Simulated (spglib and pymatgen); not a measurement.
Space group P4₂/mnm (No. 136); a = b = 4.7946 Å, c = 9.1649 Å, α = β = γ = 90.00°

| atom | site | symmetry | x | y | z |
|---|---|---|---|---|---|
| Ta | 4e | 2.mm | 0.0000 | 0.0000 | 0.3315 |
| Cu | 2a | m.mm | 0.0000 | 0.0000 | 0.0000 |
| O | 8j | ..m | 0.2960 | 0.2960 | 0.3241 |
| O | 4f | m.2m | 0.3125 | 0.3125 | 0.0000 |

Problem. Do the factor-group analysis of the Γ-point phonons.

Solution. Point group 4/mmm, 18 atoms in the primitive cell, 54 modes. Γ = 4A1g + 2A2g + 2B1g + 4B2g + 6Eg + A1u + 5A2u + 5B1u + B2u + 9Eu. Acoustic: A2u + Eu. IR active: 4A2u + 8Eu. Raman active: 4A1g + 2B1g + 4B2g + 6Eg. Silent: 2A2g + A1u + 5B1u + B2u. (Labels as in phonopy's character tables, standard setting.)

The structure is the DFT-relaxed one (GGA, GGA+U or r2SCAN) of Materials Project entry mp-22010. By spglib and pymatgen, symprec 0.01 Å.
